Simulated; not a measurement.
Species: [Cd(OCH3)2] (charge 0, multiplicity 1).

Q: Give a relaxed geometry from r2SCAN-D4/def2-SVP.

A: One answer among several that fit: the end point of this relaxation (other conformers can exist).
Z-matrix (Å, degrees):
```
Cd
O 1 1.9659
C 2 1.4007 1 122.38
H 3 1.1067 2 108.29 1 -178.50
H 3 1.1106 4 106.58 2 122.81
H 3 1.1108 4 106.61 5 114.19
O 1 1.9659 2 171.13 3 148.49
C 7 1.4007 1 122.37 2 149.03
H 8 1.1067 7 108.29 1 -178.47
H 8 1.1107 9 106.58 7 122.81
H 8 1.1108 9 106.61 10 114.19
```
